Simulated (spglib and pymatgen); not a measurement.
Ho$_{6}$GaCo$_{2}$: a form to analyse

```
CELL_PARAMETERS angstrom
     -4.57990     4.74357     4.83896
      4.57990    -4.74357     4.83896
      4.57990     4.74357    -4.83896
ATOMIC_POSITIONS crystal
  Ho 0.56500 0.26241 0.30259
  Ho 0.43500 0.73759 0.69741
  Ho 0.95982 0.26241 0.69741
  Ho 0.04018 0.73759 0.30259
  Ho 0.67332 0.48592 0.81260
  Ho 0.32668 0.51408 0.18740
  Ho 0.67332 0.86072 0.18740
  Ho 0.32668 0.13928 0.81260
  Ho 0.81973 0.21940 0.03913
  Ho 0.18027 0.78060 0.96087
  Ho 0.18027 0.21940 0.39967
  Ho 0.81973 0.78060 0.60033
  Ga 0.00000 0.50000 0.50000
  Ga 0.50000 0.00000 0.50000
  Co 0.11365 0.11365 0.00000
  Co 0.88635 0.88635 0.00000
  Co 0.33722 0.50000 0.83722
  Co 0.66278 0.50000 0.16278
```

Q: Write the same structure as an XYZ file.

A: 
```xyz
18
Lattice="-4.5799 4.7436 4.8390 4.5799 -4.7436 4.8390 4.5799 4.7436 -4.8390" Properties=species:S:1:pos:R:3 pbc="T T T"
Ho     0.0000     2.8707     2.5396
Ho     4.5799     1.8729     2.2994
Ho     0.0000     6.6164     2.5396
Ho     4.5799    -1.8729     2.2994
Ho     2.8634     4.7436     1.6774
Ho     1.7165     0.0000     3.1616
Ho     1.7165     0.0000     6.5163
Ho     2.8634     4.7436    -1.6774
Ho    -2.5702     3.0333     4.8390
Ho     7.1501     1.7102     0.0000
Ho     2.0097     1.7102     0.0000
Ho     2.5702     3.0333     4.8390
Ga     4.5799     0.0000     0.0000
Ga     0.0000     4.7436     0.0000
Co     0.0000     0.0000     1.0999
Co     0.0000     0.0000     8.5780
Co     4.5799     3.1993     0.0000
Co     0.0000     1.5443     4.8390
```

The structure is the DFT-relaxed one (GGA, GGA+U or r2SCAN) of Materials Project entry mp-11844. By spglib and pymatgen, symprec 0.01 Å.
